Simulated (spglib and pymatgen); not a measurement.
Space group P-3m1 (No. 164); a = b = 3.5574 Å, c = 6.7208 Å, α = β = 90.00°, γ = 120.00°

```json
[
 {"atom": "Na", "site": "1b", "symmetry": "-3m.", "x": "0.0000", "y": "0.0000", "z": "0.5000"},
 {"atom": "Ti", "site": "1a", "symmetry": "-3m.", "x": "0.0000", "y": "0.0000", "z": "0.0000"},
 {"atom": "S", "site": "2d", "symmetry": "3m.", "x": "0.3333", "y": "0.6667", "z": "0.2111"}
]
```

Problem. List all atoms of the conventional cell.

Solution. 4 atoms, in fractional coordinates:

```json
[
 {"atom": "Na", "x": "0.0000", "y": "0.0000", "z": "0.5000"},
 {"atom": "Ti", "x": "0.0000", "y": "0.0000", "z": "0.0000"},
 {"atom": "S", "x": "0.3333", "y": "0.6667", "z": "0.2111"},
 {"atom": "S", "x": "0.6667", "y": "0.3333", "z": "0.7889"}
]
```

Structure: Materials Project mp-752947, relaxed with DFT. (spglib and pymatgen; tolerance 0.01 Å.)
